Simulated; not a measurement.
# Rh(111) / 3 layers Os(0001) / Rh(111): resistance against film thickness, part 2 of 2

Wanted: interface resistance and thickness dependence for Rh(111) / 3 layers Os(0001) / Rh(111).

unnamed code; plane-wave DFT, PBEsol, PAW files; ballistic transport by layer matching (Landauer), zero bias.

So far. Step 5 (With 8 layers, film layers 8): The conductance of the junction is 9.4e14 S/m², 2.1 % over the 9.2e14 S/m² of the last finished run, within the error estimates, leads' steps apart, of 4.8 and 4.7 %.

## (6) With 10 layers, film layers 10

The stack now holds 10 film layers; the k-mesh follows the cell, and the energies span -0.27 to 0.27 eV.

System of this step: Rh(111) / 10 layers Os(0001) / Rh(111). The cell holds 18 atoms: 8 Rh and 10 Os. Its edges and angles: a = 2.689 Å, b = 2.689 Å, c = 39.922 Å, α = 91.9°, β = 88.1°, γ = 120.0°. It derives from Rh and Os. Regions: lead, 8 atoms (8 Rh); films, 10 atoms (10 Os). The structure is stacked along c, and the current runs across the ab planes.

Input file input.yaml:

```yaml
crystal:
  lattice:
    - [2.6891977995, 0.0, 0.0]
    - [-1.3445988998, 2.3289136102, 0.0]
    - [1.3445988998, -0.7763045367, 39.891559078]
  atoms:
    - { symbol: Rh, position: [0.9908262932, 0.0091737068, 0.0275211205] }
    - { symbol: Rh, position: [0.3058122128, 0.6941877872, 0.0825633615] }
    - { symbol: Rh, position: [0.6207981325, 0.3792018675, 0.1376056025] }
    - { symbol: Rh, position: [0.9357840522, 0.0642159478, 0.1926478435] }
    - { symbol: Os, position: [0.2506159775, 0.7493840225, 0.2481520676] }
    - { symbol: Os, position: [0.5652939084, 0.4347060916, 0.3041182748] }
    - { symbol: Os, position: [0.2133051727, 0.7866948273, 0.360084482] }
    - { symbol: Os, position: [0.5279831036, 0.4720168964, 0.4160506892] }
    - { symbol: Os, position: [0.1759943679, 0.8240056321, 0.4720168964] }
    - { symbol: Os, position: [0.4906722988, 0.5093277012, 0.5279831036] }
    - { symbol: Os, position: [0.1386835631, 0.8613164369, 0.5839493108] }
    - { symbol: Os, position: [0.453361494, 0.546638506, 0.639915518] }
    - { symbol: Os, position: [0.1013727583, 0.8986272417, 0.6958817252] }
    - { symbol: Os, position: [0.4160506892, 0.5839493108, 0.7518479324] }
    - { symbol: Rh, position: [0.7308826145, 0.2691173855, 0.8073521565] }
    - { symbol: Rh, position: [0.0458685342, 0.9541314658, 0.8623943975] }
    - { symbol: Rh, position: [0.3608544538, 0.6391455462, 0.9174366385] }
    - { symbol: Rh, position: [0.6758403735, 0.3241596265, 0.9724788795] }
kpoints:
  mp_grid: { grid: [16, 16, 1] }
hamiltonian:
  xc: pbesol
scf:
  occupations: { method: fermi_dirac, width: 0.1 }
output:
  transmission:
    leads: [[0, 1]]
    kmesh: [32, 32]
    e_range: [-0.27, 0.27]
    de: 0.036
  write_potential: true
  write_density: true
  volumetric_format: npy
```

Command:

```bash
$ dft run input.yaml --threads 4 --pin off --max-ram 8192MiB --backend cpu --events-out ev --progress --plain --runs-dir out
```

Wall time 3.6 min (4 threads of Arm Neoverse V2, shared host); peak memory 2.5 GiB.

Numbers from this step:

```yaml
free_energy: -163220.1806 eV
energy_at_zero_smearing: -163219.8964 eV
fermi_energy: 24.27 eV
conductance_of_the_junction: 7.59e14 S/m²
junction_conductance_per_cell: 0.6134 G₀
estimated_errors_of_the_junction_s_conductance: 0.3, 0.8, 6, 22.9, 0 % (energy step, band edges, k-mesh, leads' steps, distance from neutral)
area_resistance_that_the_stack_adds_contact_term_taken_off_spin_by_spin: 0.8674 fΩ m²
```

Per spin. Table of transmission, zone mean by energy, zero at the Fermi level:

```
energy (eV)  transmission, zone mean
     -0.270                    0.751
     -0.234                    0.724
     -0.198                    0.678
     -0.162                    0.653
     -0.126                    0.662
     -0.090                    0.631
     -0.054                    0.622
     -0.018                    0.610
      0.018                    0.612
      0.054                    0.611
      0.090                    0.621
      0.126                    0.646
      0.162                    0.672
      0.198                    0.657
      0.234                    0.642
      0.270                    0.635
```

The conductance of the junction is 7.6e14 S/m², 19 % under the 9.4e14 S/m² of the last finished run. The estimate from the leads' steps, 23 %, is larger still.

## (7) The ladder

Times are for 4 threads of Arm Neoverse V2, shared host. The runs compared:

```
no.  film layers  area resistance that the stack adds (contact term taken off, spin by spin) (fΩ m²)  conductance of the junction (S/m²)     time  memory (GiB)
  1            3                                                                              0.4431                             1.12e15  1.9 min          0.83
  2            5                                                                               0.614                             9.40e14     76 s           1.0
  3            6                                                                              0.6394                             9.18e14  2.7 min           1.7
  4            8                                                                              0.6166                             9.37e14  3.1 min           2.1
  5           10                                                                              0.8674                             7.59e14  3.6 min           2.5
```

## (8) With 5 layers

A repeat with a changed input, to see how far the result depends on it.

This step: plane-wave DFT, PBEsol, PAW files; ballistic transport by layer matching (Landauer), zero bias; changed: output.transmission.kmesh = [8, 8].

System of this step: Rh(111) / 5 layers Os(0001) / Rh(111). The cell holds 13 atoms: 8 Rh and 5 Os. Its edges and angles: a = 2.689 Å, b = 2.689 Å, c = 28.729 Å, α = 90.0°, β = 90.0°, γ = 120.0°. It derives from Rh and Os. Regions: lead, 8 atoms (8 Rh); films, 5 atoms (5 Os). The structure is stacked along c, and the current runs across the ab planes.

Input file input.yaml:

```yaml
crystal:
  lattice:
    - [2.6891977995, 0.0, 0.0]
    - [-1.3445988998, 2.3289136102, 0.0]
    - [0.0, 0.0, 28.728662774]
  atoms:
    - { symbol: Rh, position: [0.0, 0.0, 0.0382148105] }
    - { symbol: Rh, position: [0.3333333333, 0.6666666667, 0.1146444316] }
    - { symbol: Rh, position: [0.6666666667, 0.3333333333, 0.1910740526] }
    - { symbol: Rh, position: [0.0, 0.0, 0.2675036736] }
    - { symbol: Os, position: [0.3333333333, 0.6666666667, 0.3445747873] }
    - { symbol: Os, position: [0.6666666667, 0.3333333333, 0.4222873937] }
    - { symbol: Os, position: [0.3333333333, 0.6666666667, 0.5] }
    - { symbol: Os, position: [0.6666666667, 0.3333333333, 0.5777126063] }
    - { symbol: Os, position: [0.3333333333, 0.6666666667, 0.6554252127] }
    - { symbol: Rh, position: [0.6666666667, 0.3333333333, 0.7324963264] }
    - { symbol: Rh, position: [0.0, 0.0, 0.8089259474] }
    - { symbol: Rh, position: [0.3333333333, 0.6666666667, 0.8853555684] }
    - { symbol: Rh, position: [0.6666666667, 0.3333333333, 0.9617851895] }
kpoints:
  mp_grid: { grid: [16, 16, 1] }
hamiltonian:
  xc: pbesol
scf:
  occupations: { method: fermi_dirac, width: 0.1 }
output:
  transmission: { leads: [[0, 1]], kmesh: [8, 8], e_range: [-0.27, 0.27], de: 0.036 }
  write_potential: true
  write_density: true
  volumetric_format: npy
```

The job ended after 23 s (4 threads; peak memory 1 GiB).

Residual by cycle:

cycle, log10 residual and a bar from the least value:
```
        1        0.0 ##############################
        2       -0.4 ############################
        3       -1.3 #########################
        4       -2.8 ###################
        5       -4.1 ##############
        6       -5.6 ########
        7       -6.1 ######
        8       -6.9 ###
        9       -7.8
```

The run finished with changed settings (output.transmission.kmesh = [8, 8]); it serves as a test.

The two runs compared:

```
                                                                          quantity  this run  sound run  difference
                                          ballistic conductance of the lead (S/m²)  2.583e15   2.221e15      3.6e14
                                                    lead conductance per cell (G₀)    2.0877     1.7955       0.292
                                                conductance of the junction (S/m²)  1.040e15   9.397e14      1.0e14
                                                junction conductance per cell (G₀)   0.84097    0.75957      0.0814
area resistance that the stack adds (contact term taken off, spin by spin) (fΩ m²)   0.57401      0.614     -0.0400
```

The two runs differ clearly in the ballistic conductance of the lead: 2.6e15 S/m² against 2.2e15 S/m².

## (9) Summary of results

| Quantity | Value |
| --- | --- |
| area resistance, 3 layers | 0.443 fΩ m² |
| area resistance, 5 layers | 0.614 fΩ m² |
| area resistance, 6 layers | 0.639 fΩ m² |
| area resistance, 8 layers | 0.617 fΩ m² |
| area resistance, 10 layers | 0.867 fΩ m² |

What this shows: The stack adds 0.44 fΩ m² with 3 layers and 0.87 fΩ m² with 10. From 5 to 10 layers it grows by 41 %; nothing scatters inside a perfect film, so this is no ohmic growth, and the error estimates, with the leads' steps, cover all of it. With an hcp and an fcc partner, odd and even counts of layers end in unlike stacking at the second interface, which mixes with the effect of thickness. Atoms sit on ideal sites and aren't relaxed. Spin-orbit coupling is left out, which matters for Os. The program's estimate of the error from the leads' steps alone runs to 23 %, although the steps are small; only longer leads would test it. Os(0001) is compressed by 1.6 % in plane to fit Rh(111), at its own atomic volume.

[Logs are printed without paths, hosts, clocks, repeated set-up lines and the standing remarks that a program may print on its own settings, such as how far it seeks lower states.]

[Hosts, paths, dates, database ids (printed as entryN), source tags and the programs' standing remarks are cut or masked in the printed files.]
